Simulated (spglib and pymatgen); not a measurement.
## CeCrSe$_{3}$ structure problem

CeCrSe₃: orthorhombic, a = 8.2143 Å, b = 3.9543 Å, c = 13.7321 Å, α = 90.00°, β = 90.00°, γ = 90.00°.

Question: Give the spacings of the planes (1 -1 3) and (3 0 -1) and the angle between them.

Answer: d(1 -1 3) = 2.812 Å, d(3 0 -1) = 2.685 Å, angle between normals 77.6°; both lie in the zone [1 10 3].

Question: Give the spacings of the planes (2 -2 3) and (031) and the angle between them.

Answer: d(2 -2 3) = 1.660 Å, d(031) = 1.312 Å, angle between normals 143.2°; both lie in the zone [-11 -2 6].

Question: Compute d for (-2 2 3) and (3 3 -2) and their interplanar angle.

Answer: d(-2 2 3) = 1.660 Å, d(3 3 -2) = 1.170 Å, angle between normals 59.3°; both lie in the zone [-13 5 -12].

Structure: Materials Project mp-20170, relaxed with DFT. By spglib and pymatgen, symprec 0.01 Å.
